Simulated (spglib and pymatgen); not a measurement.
Simulated powder pattern, Cu Kα1, λ = 1.54056 Å (kinematic, ideal powder, no thermal factors, no anomalous dispersion; the 14 strongest lines at most, above 1 %, up to 2θ = 90°):

```csv
2θ (°),I/Imax (%)
17.29,61
18.17,62
20.76,25
28.97,94
30.07,100
34.89,68
42.25,41
44.83,18
46.79,43
52.72,41
53.40,32
56.56,18
63.05,14
70.33,15
```

Q: To which candidate does the pattern belong?
A) Ca3CdO4, P4/mmm (No. 123), a = b = 3.3876 Å, c = 9.5335 Å, α = β = γ = 90.00°
B) CaBiO3, R-3, hexagonal axes (No. 148), a = b = 5.9391 Å, c = 15.3760 Å, α = β = 90.00°, γ = 120.00°
C) CaTcO3, R3c, hexagonal axes (No. 161), a = b = 5.5595 Å, c = 13.3964 Å, α = β = 90.00°, γ = 120.00°
D) CaAgO2, Cmmm (No. 65), a = 6.7255 Å, b = 9.5496 Å, c = 3.3027 Å, α = β = γ = 90.00°

A: B, CaBiO3, R-3, hexagonal axes (No. 148), a = b = 5.9391 Å, c = 15.3760 Å, α = β = 90.00°, γ = 120.00°

Other candidates: Ca3CdO4, DFT-relaxed, Materials Project mp-1227631; CaAgO2, DFT-relaxed, Materials Project mp-997005; CaTcO3, DFT-relaxed, Materials Project mp-998543.

Structure: Materials Project mp-867749, relaxed with DFT. By spglib and pymatgen, symprec 0.01 Å.
